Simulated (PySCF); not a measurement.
Si(F)2(Br)(Me) (CH3BrF2Si), SMILES C[Si](F)(F)Br. Atoms are numbered in the order given.

```xyz
8

C     -1.5816    -1.6114     0.0000
Si     0.0686    -0.8025     0.0000
F      0.9278    -1.2467     1.2872
F      0.9278    -1.2467    -1.2872
Br    -0.0686     1.3910     0.0000
H     -2.1525    -1.3168     0.8926
H     -2.1525    -1.3168    -0.8926
H     -1.4660    -2.7061     0.0000
```
Charge 0, spin multiplicity 1.

The structure is a stationary point at PBE0-D3(BJ)/def2-SVP.

Two levels are set side by side: PBE/pcSseg-1 (PySCF) and HF/pcSseg-1 (PySCF). GIAO shifts against CFCl3 (¹⁹F), TMS (²⁹Si), TMS (¹H), TMS (¹³C) at the same level; non-relativistic, no solvent, atoms listed together averaged. Without spin–orbit terms, shifts of atoms bonded to Cl or Br come out too high at both levels. Differences are taken from unrounded values.

| quantity | HF | PBE | PBE minus HF |
|---|---|---|---|
| δ(¹³C) of C1 (ppm) | 2.2 | 3.9 | 1.7 |
| δ(²⁹Si) of Si2 (ppm) | -8.8 | 5.7 | 14.5 |
| δ(¹⁹F) of F3, F4 (ppm) | -99.7 | -137.1 | -37.5 |
| δ(¹H) of H6, H7, H8 (ppm) | 1.01 | 0.89 | -0.12 |

Rough cost on one machine, each run with all the roots and properties that it gave: HF against PBE within a factor of 2.
